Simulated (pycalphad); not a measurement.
Source of the numbers: pycalphad with the COST 507 light-alloy database (1999); pressure 1 atm. The database dates from 1999; later assessments differ in places, in temperatures and in the compounds included.

Problem. How does the equilibrium phase assembly of Al-9.064Zn-6.433Sn (wt.%) change on cooling from 1100 K to 360 K?

Solution. 
```csv
T (K),phases above,phases below
908.2,liquid,fcc + liquid
477.7,fcc + liquid,bct (Sn) + fcc + liquid
476.9,bct (Sn) + fcc + liquid,bct (Sn) + fcc
442.8,bct (Sn) + fcc,bct (Sn) + fcc + hcp (Zn)
```
Changes were sought between steps of 20 K, so a narrower field can be missed.
